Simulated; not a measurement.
Input for Ti(Cl)2(NH2) (Cl₂H₂NTi), SMILES [NH2][Ti]([Cl])[Cl] (connectivity only; charge and spin as stated), neutral, multiplicity 2, r2SCAN-D4/def2-SVP.

Input for the program:
```yaml
crystal:
  periodic: [false, false, false]
  atoms:
    - {symbol: Ti, position_ang: [-0.00000000, -0.00000000, 0.32701463]}
    - {symbol: Cl, position_ang: [0.00000000, 1.79333937, -0.81618614]}
    - {symbol: Cl, position_ang: [0.00000000, -1.79333936, -0.81618615]}
    - {symbol: N, position_ang: [0.00000000, -0.00000001, 2.15023675]}
    - {symbol: H, position_ang: [0.00000000, -0.82436363, 2.75217493]}
    - {symbol: H, position_ang: [-0.00000000, 0.82436362, 2.75217493]}
basis:
  gaussian:
    orbitals: def2-SVP
hamiltonian:
  xc: r2scan
  dispersion: d4
magnetization: {spin_polarized: true, initial_magnetization: 1}
relax: {f_tol: 0.002, max_steps: 200}
```

It prints:

```
WARN dft: RAYON_NUM_THREADS=1 ignored (pool sized by the plan → 1); use --threads N
Functional definition: r2SCAN
integrals: 0.05 GiB planned
1058 factors; their error is unknown
mean field: 0.37 GiB planned
mean field evaluation 1: about -49664.6498 eV, gradient 4.3e1 eV
mean field evaluation 2: about -49624.8735 eV, gradient 9.4e1 eV
mean field evaluation 4: about -49667.9771 eV, gradient 3.1e1 eV
mean field evaluation 8: about -49672.5870 eV, gradient 2.5e-1 eV
mean field evaluation 16: about -49672.5354 eV, gradient 2.6e-3 eV
mean field evaluation 32: about -49671.9863 eV, gradient 3.4e-6 eV
mean field -49672.53538921 eV, -1825.4320062998 hartree, gradient 1.9e-5 eV, S^2 0.757071; 4 other end points of the search recorded, 0 dependent functions left out
the calculation of the forces begins
reference -49672.53543107 eV, -1825.4320078382 hartree; 33, 32 occupied and 58, 59 virtual orbitals, 1058 factors
relax step   1: F+E_penalty+E_count = -49672.57236428 eV  Δ(F+E_penalty+E_count) = +0.000e0 eV  max|allowed force component| = 1.404e0 eV/Å  Δτ_max = 0.0000 Å  (103 SCF iters, accepted)
these checks for a lower state are left out or cut short: starts, cluster_reference, orbital_swaps, neighbouring_geometries, increment
integrals: 0.05 GiB planned
1058 factors; their error is unknown
mean field: 0.37 GiB planned
mean field -49672.71003788 eV, -1825.4384245198 hartree, gradient 1.2e-5 eV, S^2 0.758464; 0 other end points of the search recorded, 0 dependent functions left out
the calculation of the forces begins
reference -49672.71008206 eV, -1825.4384261436 hartree; 33, 32 occupied and 58, 59 virtual orbitals, 1058 factors
relax step   2: F+E_penalty+E_count = -49672.74630014 eV  Δ(F+E_penalty+E_count) = -1.739e-1 eV  max|allowed force component| = 2.774e-1 eV/Å  Δτ_max = 0.1277 Å  (44 SCF iters, accepted)
these checks for a lower state are left out or cut short: starts, cluster_reference, orbital_swaps, neighbouring_geometries, increment
integrals: 0.05 GiB planned
1058 factors; their error is unknown
mean field: 0.37 GiB planned
mean field evaluation 64: about -49672.7215 eV, gradient 2.3e-5 eV
mean field -49672.72149528 eV, -1825.4388455715 hartree, gradient 2.3e-5 eV, S^2 0.758711; 0 other end points of the search recorded, 0 dependent functions left out
the calculation of the forces begins
reference -49672.72153945 eV, -1825.4388471948 hartree; 33, 32 occupied and 58, 59 virtual orbitals, 1058 factors
relax step   3: F+E_penalty+E_count = -49672.75769396 eV  Δ(F+E_penalty+E_count) = -1.139e-2 eV  max|allowed force component| = 5.833e-2 eV/Å  Δτ_max = 0.0799 Å  (42 SCF iters, accepted)
these checks for a lower state are left out or cut short: starts, cluster_reference, orbital_swaps, neighbouring_geometries, increment
integrals: 0.05 GiB planned
1058 factors; their error is unknown
mean field: 0.37 GiB planned
mean field -49672.72219551 eV, -1825.4388713045 hartree, gradient 1.5e-5 eV, S^2 0.758644; 0 other end points of the search recorded, 0 dependent functions left out
the calculation of the forces begins
reference -49672.72223957 eV, -1825.4388729239 hartree; 33, 32 occupied and 58, 59 virtual orbitals, 1058 factors
relax step   4: F+E_penalty+E_count = -49672.75842783 eV  Δ(F+E_penalty+E_count) = -7.339e-4 eV  max|allowed force component| = 3.650e-2 eV/Å  Δτ_max = 0.0123 Å  (43 SCF iters, accepted)
these checks for a lower state are left out or cut short: starts, cluster_reference, orbital_swaps, neighbouring_geometries, increment
integrals: 0.05 GiB planned
1058 factors; their error is unknown
mean field: 0.37 GiB planned
mean field -49672.72235610 eV, -1825.4388772062 hartree, gradient 2.4e-5 eV, S^2 0.758620; 0 other end points of the search recorded, 0 dependent functions left out
the calculation of the forces begins
reference -49672.72240017 eV, -1825.4388788258 hartree; 33, 32 occupied and 58, 59 virtual orbitals, 1058 factors
relax step   5: F+E_penalty+E_count = -49672.75859982 eV  Δ(F+E_penalty+E_count) = -1.720e-4 eV  max|allowed force component| = 2.731e-2 eV/Å  Δτ_max = 0.0048 Å  (33 SCF iters, accepted)
these checks for a lower state are left out or cut short: starts, cluster_reference, orbital_swaps, neighbouring_geometries, increment
integrals: 0.05 GiB planned
1058 factors; their error is unknown
mean field: 0.37 GiB planned
mean field -49672.72236980 eV, -1825.4388777097 hartree, gradient 6.4e-6 eV, S^2 0.758612; 0 other end points of the search recorded, 0 dependent functions left out
the calculation of the forces begins
reference -49672.72241385 eV, -1825.4388793285 hartree; 33, 32 occupied and 58, 59 virtual orbitals, 1058 factors
relax step   6: F+E_penalty+E_count = -49672.75861625 eV  Δ(F+E_penalty+E_count) = -1.642e-5 eV  max|allowed force component| = 5.811e-3 eV/Å  Δτ_max = 0.0015 Å  (36 SCF iters, accepted)
these checks for a lower state are left out or cut short: starts, cluster_reference, orbital_swaps, neighbouring_geometries, increment
integrals: 0.05 GiB planned
1058 factors; their error is unknown
mean field: 0.37 GiB planned
mean field -49672.72236993 eV, -1825.4388777145 hartree, gradient 1.8e-5 eV, S^2 0.758611; 0 other end points of the search recorded, 0 dependent functions left out
the calculation of the forces begins
reference -49672.72241398 eV, -1825.4388793333 hartree; 33, 32 occupied and 58, 59 virtual orbitals, 1058 factors
relax step   7: F+E_penalty+E_count = -49672.75861699 eV  Δ(F+E_penalty+E_count) = -7.396e-7 eV  max|allowed force component| = 1.244e-3 eV/Å  Δτ_max = 0.0002 Å  (29 SCF iters, accepted)
integrals: 0.05 GiB planned
1058 factors; their error is unknown
mean field: 0.37 GiB planned
mean field evaluation 96: about -49672.7742 eV, gradient 1.4e-1 eV
mean field evaluation 128: about -49672.2827 eV, gradient 6.4e-1 eV
mean field -49672.72236993 eV, -1825.4388777145 hartree, gradient 1.8e-5 eV, S^2 0.758611; 7 other end points of the search recorded, 0 dependent functions left out
the calculation of the forces begins
reference -49672.72241398 eV, -1825.4388793333 hartree; 33, 32 occupied and 58, 59 virtual orbitals, 1058 factors
Total energy: -49672.75866103 eV, -1825.4402113879 hartree
Atom 0 at    -0.000000     0.000000     0.262174 Å, force    -0.000000    -0.000000    -0.000016 eV/Å
Atom 1 at     0.000000     1.980736    -0.723442 Å, force     0.000000     0.000050    -0.000054 eV/Å
Atom 2 at     0.000000    -1.980736    -0.723442 Å, force     0.000000    -0.000050    -0.000054 eV/Å
Atom 3 at    -0.000000    -0.000000     2.118470 Å, force    -0.000000     0.000000    -0.000937 eV/Å
Atom 4 at     0.000000    -0.833661     2.707734 Å, force     0.000000    -0.001244     0.000530 eV/Å
Atom 5 at     0.000000     0.833661     2.707734 Å, force    -0.000000     0.001244     0.000530 eV/Å
Dipole moment:    -0.000000     0.000000     0.665020 e Å
```

The calculation finished and met its thresholds.

Cost: very roughly 3 core-minutes.
